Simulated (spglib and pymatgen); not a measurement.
Simulated powder pattern, Cu Kα1, λ = 1.54056 Å (kinematic, ideal powder, no thermal factors, no anomalous dispersion; the 14 strongest lines at most, above 1 %, up to 2θ = 90°):

```
2θ (°)  I/Imax (%)
------  ----------
30.45           48
35.38           32
41.08           37
42.36          100
46.02           25
47.36          7.3
59.35           14
60.48           13
63.37           19
63.51          5.5
68.31           22
74.85           16
82.65           13
82.91          5.5
```

Problem. Which structure gives this pattern?
(A) Pr6Fe13Sb, I4/mcm (No. 140), a = b = 8.1158 Å, c = 23.6019 Å, α = β = γ = 90.00°
(B) Pr6InFe13, I4/mcm (No. 140), a = b = 8.1158 Å, c = 23.7889 Å, α = β = γ = 90.00°
(C) Pr6Fe13Sn, I4/mcm (No. 140), a = b = 8.0756 Å, c = 23.7423 Å, α = β = γ = 90.00°
(D) PrFeCo4, P-6m2 (No. 187), a = b = 5.0701 Å, c = 3.9414 Å, α = β = 90.00°, γ = 120.00°

Solution. D, PrFeCo4, P-6m2 (No. 187), a = b = 5.0701 Å, c = 3.9414 Å, α = β = 90.00°, γ = 120.00°

Other candidates: Pr6Fe13Sn, DFT-relaxed, Materials Project mp-1197173; Pr6InFe13, DFT-relaxed, Materials Project mp-1196352; Pr6Fe13Sb, DFT-relaxed, Materials Project mp-1197545.

Structure: Materials Project mp-1219989, relaxed with DFT. Worked out with spglib and pymatgen to 0.01 Å.
